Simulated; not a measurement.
A run for the program: R-PBE/def2-TZVPPD on FH2Sb (SMILES [F][SbH2]) with ghost functions, monomers drawn apart or pushed together. Elements past Kr take the def2 small-core potentials; no spin–orbit coupling. Files ending in .json are basis or fitting sets from the Basis Set Exchange.

Input for the program:
```yaml
crystal:
  periodic: [false, false, false]
  atoms:
    - {symbol: F, position_ang: [1.00386528, -0.02922006, 0.91280718]}
    - {symbol: Sb, position_ang: [-0.70696686, -0.00928003, -0.04773142]}
    - {symbol: H, position_ang: [-1.14835051, -1.59500467, 0.44086700]}
    - {symbol: H, position_ang: [0.03980739, -0.65677668, -1.46812291]}
basis:
  gaussian:
    orbitals: def2-TZVPPD.json
    ghost_atoms:
      - {symbol: F, position_ang: [-0.42649374, 0.01611822, 5.07696388]}
      - {symbol: Sb, position_ang: [1.24983466, -0.34848447, 6.02931554]}
      - {symbol: H, position_ang: [1.36986358, -1.96576457, 5.46531574]}
      - {symbol: H, position_ang: [0.38267094, -0.90033091, 7.42142041]}
hamiltonian:
  xc: {name: PBE}
scf: {lower_state_search: off}
```

It printed:

```
WARN dft: RAYON_NUM_THREADS=1 ignored (pool sized by the plan → 1); use --threads N
Functional definition: PBE
these checks for a lower state are left out or cut short: stability, starts, cluster_reference, orbital_swaps, neighbouring_geometries, increment
integrals: 0.18 GiB planned
1352 factors; their error is unknown
mean field: 1.12 GiB planned
mean field evaluation 1: about -9282.9824 eV, gradient 4.2e1 eV
mean field evaluation 2: about -9248.6436 eV, gradient 1.5e2 eV
mean field evaluation 4: about -9285.6791 eV, gradient 9.1e0 eV
mean field evaluation 8: about -9285.8656 eV, gradient 1.9e-1 eV
mean field evaluation 16: about -9285.8546 eV, gradient 2.7e-4 eV
mean field -9285.85456850 eV, -341.2488612141 hartree, gradient 1.6e-6 eV, S^2 0.000000; 0 other end points of the search recorded, 0 dependent functions left out
reference -9285.85461167 eV, -341.2488628005 hartree; 17, 17 occupied and 243, 243 virtual orbitals, 1352 factors
Total energy: -9285.85461167 eV, -341.2488628005 hartree
Checks for a lower state left out: stability, starts, cluster_reference, orbital_swaps, neighbouring_geometries, increment
```

The calculation finished and met its thresholds.

Cost: about 2.9 core-seconds (a rough figure).
